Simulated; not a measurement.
H$_{2}$I$_{2}$Si, singlet, geometry from GFN2-xTB (core potentials on I); CAM-B3LYP/def2-SVPD.

The input:
Input for the program:
```yaml
crystal:
  periodic: [false, false, false]
  atoms:
    - {symbol: Si, position_ang: [0.00263397, -1.21615354, 0.04590132]}
    - {symbol: I, position_ang: [2.00783398, 0.20206692, -0.01564962]}
    - {symbol: I, position_ang: [-2.00869176, 0.19398498, 0.00070142]}
    - {symbol: H, position_ang: [0.00918848, -1.93604203, 1.30014916]}
    - {symbol: H, position_ang: [-0.00060186, -2.02855865, -1.15051312]}
basis:
  gaussian:
    orbitals: def2-SVPD
hamiltonian:
  xc: cam_b3lyp
```

What the program printed (banner, timings and long lists left out):

```
Functional definition: CAM-B3LYP
1272 factors; integrals over basis functions are off by at most 1.0e-3 eV
440 factors; integrals over basis functions are off by at most 3.3e-5 eV
mean field evaluation 1: about -24111.0474 eV, gradient 1.1e1 eV
mean field evaluation 2: about -24111.1291 eV, gradient 1.1e1 eV
mean field evaluation 4: about -24111.4856 eV, gradient 8.8e-1 eV
mean field evaluation 8: about -24111.4935 eV, gradient 1.2e-2 eV
mean field evaluation 16: about -24111.4935 eV, gradient 3.5e-5 eV
mean field -24111.49352767 eV, -886.0810437844 hartree, gradient 3.5e-5 eV, S^2 0.000000; 0 other end points of the search recorded, 0 dependent functions left out
reference -24111.49366502 eV, -886.0810488321 hartree; 33, 33 occupied and 77, 77 virtual orbitals, 1272 factors
Total energy: -24111.49366502 eV, -886.0810488321 hartree
```
